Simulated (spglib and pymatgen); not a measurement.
An unreduced description of a crystal follows.

```yaml
crystal:
  lattice:
    - [1.19004, -16.86976, 0.66463]
    - [-6.58470, -9.03881, -2.14125]
    - [-3.00154, -0.40867, -4.99849]
  atoms:
    - { symbol: Cu, position: [0.57253, 0.41407, 0.49168] }
    - { symbol: Cu, position: [0.57253, 0.41407, 0.99168] }
    - { symbol: Ge, position: [0.23920, 0.41407, 0.14048] }
    - { symbol: Ge, position: [0.90586, 0.41407, 0.64048] }
    - { symbol: Ho, position: [0.79399, 0.83424, 0.63886] }
    - { symbol: Ho, position: [0.70944, 0.49862, 0.97448] }
    - { symbol: Ho, position: [0.21416, 0.90935, 0.56375] }
    - { symbol: Ho, position: [0.35107, 0.99390, 0.97920] }
    - { symbol: Ho, position: [0.43562, 0.32952, 0.64358] }
    - { symbol: Ho, position: [0.93090, 0.91879, 0.05431] }
    - { symbol: S, position: [0.90586, 0.41407, 0.26526] }
    - { symbol: S, position: [0.14848, 0.74064, 0.97448] }
    - { symbol: S, position: [0.72905, 0.99801, 0.92567] }
    - { symbol: S, position: [0.41601, 0.83013, 0.59355] }
    - { symbol: S, position: [0.23920, 0.41407, 0.76526] }
    - { symbol: S, position: [0.47505, 0.03308, 0.68204] }
    - { symbol: S, position: [0.05100, 0.35965, 0.85547] }
    - { symbol: S, position: [0.09406, 0.46849, 0.24663] }
    - { symbol: S, position: [0.31299, 0.77663, 0.14705] }
    - { symbol: S, position: [0.67001, 0.79506, 0.42006] }
    - { symbol: S, position: [0.83207, 0.05151, 0.37217] }
    - { symbol: S, position: [0.67555, 0.46757, 0.45611] }
    - { symbol: S, position: [0.99658, 0.08750, 0.12762] }
    - { symbol: S, position: [0.46951, 0.36057, 0.06311] }
```

Task: Find the space group, the conventional cell and the occupied Wyckoff positions.

Result: Hexagonal, point group 6, Pearson symbol hP24; the primitive cell holds 24 atoms. Sites, in one of the equivalent choices of origin:

Space group P6₃ (No. 173); a = 9.7715 Å, b = 9.7715 Å, c = 5.8448 Å, α = 90.00°, β = 90.00°, γ = 120.00°

```csv
atom,site,symmetry,x,y,z
Ho,6c,1,0.3584,0.2215,0.2513
Cu,2a,3..,0.0000,0.0000,0.1840
Ge,2b,3..,0.3333,0.6667,0.3328
S,6c,1,0.1030,0.2595,0.2019
S,2b,3..,0.6667,0.3333,0.4576
S,6c,1,0.0975,0.5759,0.4934
```

Structure: Materials Project mp-555509, relaxed with DFT. (spglib and pymatgen; tolerance 0.01 Å.)
